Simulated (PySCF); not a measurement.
Gas-phase reaction: 4 ZnCH3 → 4 Zn + H2 + C4H10 (isobutane)

Energies from PySCF, thermal terms from the rigid-rotor harmonic-oscillator model, ideal gas at 1 bar. † marks an energy on the PBE0/def2-TZVP geometry and frequencies. MP2 freezes the core. Open shells (unrestricted): ZnCH3 (multiplicity 2); the rest are closed-shell singlets. Zn: all electrons, no relativistic terms. ZnCH3: computed as isolated molecules; such fragments, hydroxides, amides, oligomers or adducts are transient or little studied in the gas. MP2 isn't extrapolated to the basis-set limit.

ωB97M-V/def2-TZVP† gives ΔH°(298 K) = -444 kJ.

Question: What do ωB97X-V/def2-TZVP†, MP2/def2-TZVPP†, PBE0/def2-SVP† give?

Answer: ωB97X-V/def2-TZVP†: -425 kJ; MP2/def2-TZVPP†: -404 kJ; PBE0/def2-SVP†: -388 kJ. For scale, ΔH°(298 K) is -444 kJ at this level, -425 kJ at ωB97X-V/def2-TZVP†, and runs from -480 to -249 kJ over the 18 levels computed.
